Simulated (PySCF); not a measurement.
Gas-phase reaction: SbF₃ + 2 HF → SbF₅ + H₂

Computed with PySCF and rigid-rotor harmonic-oscillator thermochemistry at 1 bar. † marks an energy on the PBE0/def2-TZVP geometry and frequencies. CCSD(T) freezes the core. All species are closed-shell singlets. Sb: scalar-relativistic def2 core potential, no spin-orbit coupling. CCSD(T) isn't extrapolated to the basis-set limit.

PBE0/def2-SVP† gives ΔH°(298 K) = 142 kJ.

Problem. What do HF/def2-TZVP†, CCSD(T)/def2-SVP†, r2SCAN/def2-TZVP† give?

Solution. HF/def2-TZVP†: 125 kJ; CCSD(T)/def2-SVP†: 132 kJ; r2SCAN/def2-TZVP†: 85 kJ. For scale, ΔH°(298 K) is 142 kJ at this level, 109 kJ at ωB97M-V/def2-TZVP†, and runs from 82 to 142 kJ over the 17 levels computed.
